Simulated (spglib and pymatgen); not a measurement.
Given:

```
CELL_PARAMETERS angstrom
      0.00000     5.80264     7.61779
      4.44982     0.00000     7.61779
      4.44982     5.80264     0.00000
ATOMIC_POSITIONS crystal
  Ba 0.75000 0.75000 0.75000
  Ba 0.25000 0.25000 0.25000
  Ba 0.23298 0.76702 0.23298
  Ba 0.76702 0.23298 0.76702
  Ca 0.67063 0.67063 0.32937
  Ca 0.32937 0.32937 0.67063
  Pd 0.68993 0.00647 0.31007
  Pd 0.31007 0.99353 0.68993
  Pd 0.00647 0.68993 0.99353
  Pd 0.99353 0.31007 0.00647
  Pd 0.32534 0.67466 0.67466
  Pd 0.67466 0.32534 0.32534
  O  0.32800 0.46876 0.90580
  O  0.67200 0.53124 0.09420
  O  0.46876 0.32800 0.29744
  O  0.53124 0.67200 0.70256
  O  0.29744 0.90580 0.46876
  O  0.70256 0.09420 0.53124
  O  0.90580 0.29744 0.32800
  O  0.09420 0.70256 0.67200
  O  0.68727 0.92211 0.07789
  O  0.31273 0.07789 0.92211
  O  0.92211 0.68727 0.31273
  O  0.07789 0.31273 0.68727
```

**Question.** Determine the space group and list the independent atoms.

**Answer.** Orthorhombic, point group mmm, Pearson symbol oF96; the primitive cell holds 24 atoms. Sites, in one of the equivalent choices of origin:

Space group Fmmm (No. 69); a = 8.8996 Å, b = 11.6053 Å, c = 15.2356 Å, α = β = γ = 90.00°

```csv
atom,site,symmetry,x,y,z
Ba,8f,222,0.2500,0.2500,0.2500
Ba,8h,m2m,0.0000,0.2330,0.0000
Ca,8i,mm2,0.0000,0.0000,0.3294
Pd,16n,.m.,0.1583,0.0000,0.1518
Pd,8g,2mm,0.3253,0.0000,0.0000
O,32p,1,0.3127,0.1169,0.1016
O,16m,m..,0.0000,0.1174,0.1953
```

Structure: Materials Project mp-17380, relaxed with DFT. (spglib and pymatgen; tolerance 0.01 Å.)
